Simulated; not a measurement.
# A self-consistent single point of LuAl2 (P1, 6 atoms in the cell) with the unnamed code

Computed with LDA (PW92), PAW files made with PBE (plane waves; the unnamed code).

Input:

Input for the unnamed code:
```yaml
crystal:
  lattice:
    - [0.000000, 3.856165, 3.856165]
    - [3.856165, 0.000000, 3.856165]
    - [3.856165, 3.856165, 0.000000]
  atoms:
    - { symbol: Lu, position: [0.507688, 0.495093, 0.501364] }
    - { symbol: Lu, position: [0.741963, 0.756570, 0.750522] }
    - { symbol: Al, position: [0.116921, 0.140566, 0.116533] }
    - { symbol: Al, position: [0.626242, 0.122736, 0.131398] }
    - { symbol: Al, position: [0.120808, 0.124334, 0.636399] }
    - { symbol: Al, position: [0.136377, 0.610700, 0.113784] }
kpoints:
  mp_grid: { grid: [4, 4, 4] }
hamiltonian:
  xc: lda
  pseudopotentials: { paw: { folder: ./paw }, kind: paw }
scf:
  occupations: { method: fermi_dirac, width: 0.05 eV }
output:
  forces: true
  eigenvalues: true
  stress: true
```

Log, with long lists cut:

```
WARN basis.ecutwfc = 420 eV, the default
WARN dft: RAYON_NUM_THREADS=1 ignored (pool sized by the plan → 1); use --threads N
Pseudopotentials: kind: paw
Pseudopotential: Lu, paw, valence charge 25
Pseudopotential: Al, paw, valence charge 3
Crystal: 6 atoms, lattice volume = 114.682 Å³
Basis set: ecut = 420 eV, 2229 PW (Γ)
Bands: 38, of which v1, the nominal top of the filled ones, is band 31 counted from 1 (30 counted from 0)
Symmetry: 1 space group operations
Space group: P1 (ITA 1), of the structure as read, at distance tolerance 4.9e-5 Å
k-points: 36 of 64 (time reversal used)
PAW frozen core: Lu, regenerated for the run's functional, and the local potential with it
PAW frozen core: Al, regenerated for the run's functional, and the local potential with it
Initial density: superposition of atomic densities (chi_scale 0.1, normalization cell, long waves kept (reshape's long-wave potential 0.00 eV rms))
Initial wavefunctions: pseudopotential atomic-orbital guess
Eigensolver: davidson
Functional: x = slater, c = lda
SCF iter   1: F=—  HF=-31041.796235 eV  |F-HF|=—  |Δ(HF+E_count)|=         —  Δρ=2.12e-2  dr2=5.71e-1  ethr=3.10e-3  ⟨swp⟩=9.1  Hψ=7293  notcnv=0
all-band conjugate gradients solve this SCF's bands
preconditioner: auto → Kerker (q_TF=auto, 2.462 Å⁻¹)
SCF iter   2: F=—  HF=-31041.591710 eV  |F-HF|=—  |Δ(HF+E_count)|=   2.05e-1  Δρ=1.32e-2  dr2=2.19e-1  ethr=9.20e-4  ⟨swp⟩=3.8  Hψ=3183  notcnv=0  defer=31
SCF iter   3: F=—  HF=-31041.584877 eV  |F-HF|=—  |Δ(HF+E_count)|=   6.83e-3  Δρ=8.03e-3  dr2=6.79e-2  ethr=3.53e-4  ⟨swp⟩=4.9  Hψ=3318  notcnv=0  defer=31
SCF iter   4: F=—  HF=-31041.483035 eV  |F-HF|=—  |Δ(HF+E_count)|=   1.02e-1  Δρ=3.45e-3  dr2=1.11e-2  ethr=1.09e-4  ⟨swp⟩=3.9  Hψ=4078  notcnv=0  defer=29
SCF iter   5: F=—  HF=-31041.479118 eV  |F-HF|=—  |Δ(HF+E_count)|=   3.92e-3  Δρ=1.11e-3  dr2=9.71e-4  ethr=1.79e-5  ⟨swp⟩=2.0  Hψ=2422  notcnv=0  defer=29
SCF iter   6: F=—  HF=-31041.479492 eV  |F-HF|=—  |Δ(HF+E_count)|=   3.74e-4  Δρ=3.70e-4  dr2=1.01e-4  ethr=1.57e-6  ⟨swp⟩=2.0  Hψ=2391  notcnv=0  defer=29
SCF iter   7: F=—  HF=-31041.479625 eV  |F-HF|=—  |Δ(HF+E_count)|=   1.33e-4  Δρ=9.65e-5  dr2=6.71e-6  ethr=1.63e-7  ⟨swp⟩=2.5  Hψ=2519  notcnv=0  defer=29
SCF iter   8: F=—  HF=-31041.479621 eV  |F-HF|=—  |Δ(HF+E_count)|=   3.52e-6  Δρ=5.60e-5  dr2=2.46e-6  ethr=1.08e-8  ⟨swp⟩=3.0  Hψ=3298  notcnv=0  defer=29
SCF iter   9: F=—  HF=-31041.479620 eV  |F-HF|=—  |Δ(HF+E_count)|=   1.88e-6  Δρ=1.42e-5  dr2=2.01e-7  ethr=3.97e-9  ⟨swp⟩=3.4  Hψ=3204  notcnv=0  defer=29
SCF iter  10: F=-31041.479620 eV  HF=-31041.479620 eV  |F-HF|=9.26e-9  |Δ(HF+E_count)|=   5.96e-8  Δρ=3.63e-6  dr2=1.58e-8  ethr=1.61e-10  ⟨swp⟩=14.9  Hψ=10348  notcnv=0
SCF 1 converged in 10 iterations: F = -31041.479620 eV  dr2 = 1.58e-8
SCF converged after 10 iterations
Free energy (F): -31041.479620 eV
Harris-Foulkes:  -31041.479620 eV  (|F-HF|=9.26e-9)
Internal energy: -31041.452623 eV  (E = F + TS)
E sigma→0 (E₀):  -31041.466121 eV
Entropy (-TS):   -0.026996 eV (-4.499 meV/atom)
Fermi energy:    11.270010 eV
--- Per-component energies (eV) ---
  E_band       = -46.365163
  E_kinetic    = 932.315412
  E_local      = -16223.711141  (includes V_loc(G=0)·N_el)
  E_nonlocal   = 1423.232300
  E_hartree    = 6959.939830
  E_xc         = -563.934762
  E_vxc        = -625.348484  (∫ρ·V_xc dr)
  E_paw        = -16143.269417  (= ΣΔE_a)
  E_vpaw       = 527.269804  (= ΣTr[D̂ρ^β])
  E_aug_tail   = -0.000050  (compensation charges beyond the density's cutoff)
  E_ewald      = -7430.884202
  E_core_change = 4.859406  (= ΣΔE_core)
  E_smearing   = -0.026996  (= −TS)
  E_closure    = -0.000000  (closes the sum)
  Σ components = -31041.479620   (vs F -31041.479620, Δ=0.00e0)
--- Forces (eV/Å), atoms counted from 1 ---
  atom   1  Lu     0.11257433    -0.27989401    -0.04087218
  atom   2  Lu    -0.17031605     0.20454812     0.07427877
  atom   3  Al    -0.17553196     0.44908563    -0.27622085
  atom   4  Al    -0.10691645    -0.01459283    -0.16610639
  atom   5  Al    -0.35754232    -0.28529133     0.16804635
  atom   6  Al     0.69773336    -0.07386322     0.24088353
  max |Σ_I F_I| component: 9.23e-6 eV/Å
--- Stress (GPa, compression-positive) ---
       -3.345677       0.054371       0.267122
        0.054371      -3.545634      -0.016554
        0.267122      -0.016554      -3.478555
  P = ⅓ Tr σ = -3.4566 GPa (-34.566 kbar)
  The stress holds the Pulay correction. Without it, at fixed plane waves, as pw.x and ABINIT print it: P = -3.4934 GPa
--- Band table (eV; the first three rows and the last of 36) ---
  k-point 0: bands = ["-44.7702", "-44.7382", "-15.5616", "-15.5422", "-15.5098", "-15.3623", "-15.3447", "-15.3311", "1.5590", "6.3485", "6.3533", "6.3534", "6.3618", "6.3682", "6.3735", "6.3763", "6.3864", "6.4092", "6.4108", "6.4119", "6.4293", [...]
  k-point 1: bands = ["-44.7670", "-44.7414", "-15.5720", "-15.5429", "-15.5219", "-15.3556", "-15.3427", "-15.3204", "2.0483", "5.6262", "6.3503", "6.3527", "6.3610", "6.3732", "6.3839", "6.3877", "6.4004", "6.4020", "6.4058", "6.4114", "6.4228", [...]
  k-point 2: bands = ["-44.7625", "-44.7459", "-15.5819", "-15.5402", "-15.5367", "-15.3537", "-15.3365", "-15.3103", "3.0206", "4.0701", "6.3448", "6.3645", "6.3674", "6.3736", "6.3743", "6.3767", "6.3892", "6.3914", "6.4047", "6.4086", "6.4145", [...]
  k-point 35: bands = ["-44.7617", "-44.7468", "-15.5781", "-15.5441", "-15.5371", "-15.3495", "-15.3371", "-15.3133", "3.0267", "4.0484", "6.3479", "6.3653", "6.3677", "6.3739", "6.3747", "6.3773", "6.3886", "6.3913", "6.4048", "6.4080", "6.4137", [...]
```

The run converged in 10 iterations.

The starting cell comes from a database of computed structures (which also holds hypothetical and non-ambient phases and stackings), without a prior relaxation at this level. Its atoms were displaced at random from the sites of space group no. 227. Spin-orbit coupling is off. With a pressure of about -3 GPa the cell is away from its equilibrium volume at this level. The unnamed code's pressure includes its estimate of the finite-basis (Pulay) stress.
